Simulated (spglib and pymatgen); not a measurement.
# Ca2AlP3Pt7: a form to analyse

A powder of Ca2AlP3Pt7 is tetragonal.

Simulated powder pattern, Fe Kα, λ = 1.93735 Å (kinematic, ideal powder, no thermal factors, no anomalous dispersion; the 18 strongest lines at most, above 1 %, up to 2θ = 90°):

| 2θ (°) | I/Imax (%) |
|---|---|
| 8.23 | 100 |
| 24.85 | 18 |
| 28.28 | 25 |
| 33.34 | 22 |
| 35.02 | 40 |
| 40.87 | 46 |
| 43.50 | 22 |
| 47.55 | 25 |
| 47.63 | 96 |
| 52.99 | 29 |
| 57.80 | 60 |
| 59.38 | 24 |
| 60.27 | 16 |
| 66.66 | 15 |
| 68.39 | 13 |
| 69.40 | 13 |
| 86.22 | 22 |
| 88.34 | 25 |

**Question.** Index the lines and give the lattice centring and cell parameters.

**Answer.** Centring I, a = b = 4.009 Å, c = 27.014 Å, α = β = γ = 90.00°. Lines: 8.23° (002), 24.85° (006), 28.28° (101), 33.34° (008), 35.02° (105), 40.87° (112), 43.50° (114), 47.55° (109), 47.63° (116), 52.99° (118), 57.80° (200), 59.38° (1 1 10), 60.27° (0 0 14), 66.66° (1 1 12), 68.39° (208), 69.40° (215), 86.22° (220), 88.34° (2 0 14). The structure behind the pattern has space group I-4m2 (No. 119); the lines alone need not fix it.

Coordinates from mp-1227376 of the Materials Project (computed, not measured). Worked out with spglib and pymatgen to 0.01 Å.
